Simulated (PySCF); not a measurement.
Gas-phase reaction: 2 SiCl₂ + O₂ → Si₂O₂ + 4 Cl

Computed with PySCF and rigid-rotor harmonic-oscillator thermochemistry at 1 bar. † marks an energy on the PBE0/def2-TZVP geometry and frequencies; other levels use their own. MP2 freezes the core. 6-31G* has spherical d functions here. Open shells (unrestricted): O₂ (multiplicity 3), Cl (multiplicity 2, electronic degeneracy 6); the rest are closed-shell singlets. Spin-orbit splitting is ignored; it lowers the true energy and changes the entropy of Cl. B3LYP is the form with VWN-RPA correlation. Si₂O₂: computed as isolated molecules; such fragments, hydroxides, amides, oligomers or adducts are transient or little studied in the gas. MP2 isn't extrapolated to the basis-set limit; its ΔH°(298 K) is 386.4 kJ in def2-SVP and 407.8 kJ in def2-TZVPP. The harmonic model lacks anharmonicity and excited electronic states, which grow with temperature; levels with a mode under 35 cm⁻¹ are left out.

ΔH° and ΔS° at 298 K: B3LYP/def2-TZVP† 415 kJ, 175 J/K; HF/6-31G* 154 kJ, 175 J/K; MP2/def2-SVP† 386 kJ, 175 J/K; PBE/def2-SVP 561 kJ, 177 J/K.

**Question.** With the heat capacities included, give log10 K (1 bar) at 500, 600, 1000, 1400, 2500 K from B3LYP/def2-TZVP†, HF/6-31G*, MP2/def2-SVP†, PBE/def2-SVP.

**Answer.** 
```json
[
 {"T (K)": "500", "B3LYP/def2-TZVP†": "-34.2", "HF/6-31G*": "-7.0", "MP2/def2-SVP†": "-31.2", "PBE/def2-SVP": "-49.3"},
 {"T (K)": "600", "B3LYP/def2-TZVP†": "-26.9", "HF/6-31G*": "-4.2", "MP2/def2-SVP†": "-24.4", "PBE/def2-SVP": "-39.5"},
 {"T (K)": "1000", "B3LYP/def2-TZVP†": "-12.2", "HF/6-31G*": "1.3", "MP2/def2-SVP†": "-10.7", "PBE/def2-SVP": "-19.7"},
 {"T (K)": "1400", "B3LYP/def2-TZVP†": "-5.9", "HF/6-31G*": "3.8", "MP2/def2-SVP†": "-4.8", "PBE/def2-SVP": "-11.2"},
 {"T (K)": "2500", "B3LYP/def2-TZVP†": "1.3", "HF/6-31G*": "6.7", "MP2/def2-SVP†": "1.9", "PBE/def2-SVP": "-1.6"}
]
```
